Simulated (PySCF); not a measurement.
C5H7N, SMILES N#C/C=C\CC.

The structure is a stationary point at PBE-D3(BJ)/def2-SVP. The values are those of a single conformer.

Computed with PBE-D3(BJ)/def2-SVP (PySCF 2.14.0).

Harmonic, unscaled wavenumbers; measured fundamentals usually lie a few per cent lower.

Computed normal modes with their intensities:
```
mode  ν (cm⁻¹)  IR (km/mol)  moving atoms (share of kinetic energy)
----  --------  -----------  --------------------------------------
1           54          0.8                  C 53 %, H 32 %, N 15 %
2          138          3.9                  N 41 %, C 35 %, H 25 %
3          208          2.8                  C 50 %, H 39 %, N 11 %
4          240          0.3                          H 68 %, C 26 %
5          353          0.1                  C 58 %, H 31 %, N 10 %
6          382          0.1                          C 73 %, H 19 %
7          562          1.3                          C 68 %, H 27 %
8          651          1.6                          C 71 %, H 21 %
9          737         31.0                          H 62 %, C 37 %
10         782          6.9                          H 76 %, C 24 %
11         855          5.2                          C 54 %, H 41 %
12         950          5.0                  C 47 %, H 37 %, N 16 %
13         958          0.7                          H 81 %, C 19 %
14        1017          5.3                          C 52 %, H 48 %
15        1047          2.8                          C 54 %, H 46 %
16        1095          0.7                          H 60 %, C 39 %
17        1198          0.6                          H 80 %, C 20 %
18        1236          0.0                          H 82 %, C 18 %
19        1277          1.9                          H 71 %, C 29 %
20        1343          0.8                          H 78 %, C 22 %
21        1363          0.6                          H 62 %, C 37 %
22        1402          4.8                           H 92 %, C 8 %
23        1420          7.4                                  H 97 %
24        1430          6.9                                  H 92 %
25        1646         16.5                                  C 93 %
26        2262         14.5                          C 63 %, N 37 %
27        2957          9.8                                  H 94 %
28        2974         24.3                                  H 97 %
29        3027          0.8                           H 91 %, C 9 %
30        3063         15.5                           H 91 %, C 9 %
31        3074         13.2                          H 90 %, C 10 %
32        3085          7.3                                  H 92 %
33        3113          2.0                           H 91 %, C 9 %
```
